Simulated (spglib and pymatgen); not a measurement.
# CaAgAsO4 structure problem

Space group Cmcm (No. 63); a = 5.9466 Å, b = 9.5271 Å, c = 7.1542 Å, α = 90.00°, β = 90.00°, γ = 90.00°

```
atom  site  symmetry       x       y       z
----  ----  --------  ------  ------  ------
Ca      4a     2/m..  0.0000  0.0000  0.0000
Ag      4c       m2m  0.0000  0.3118  0.2500
As      4c       m2m  0.0000  0.6515  0.2500
O       8f       m..  0.0000  0.2417  0.5577
O       8g       ..m  0.2662  0.0412  0.2500
```

Question: Treat the ions as point charges Ca +2, Ag +1, As +5, O -2: what are the Madelung potentials and the lattice sum per formula unit?

Answer: Ewald energy -263.47 eV per CaAgAsO4 (-25421 kJ/mol). Potentials: Ca (4a) -22.59 V, Ag (4c) -11.97 V, As (4c) -52.74 V, O (8f) 25.58 V, O (8g) 25.95 V (zero of potential: the cell average). This is the point-charge term alone, without repulsion, polarisation or covalency.

Coordinates from mp-1213950 of the Materials Project (computed, not measured). By spglib and pymatgen, symprec 0.01 Å.
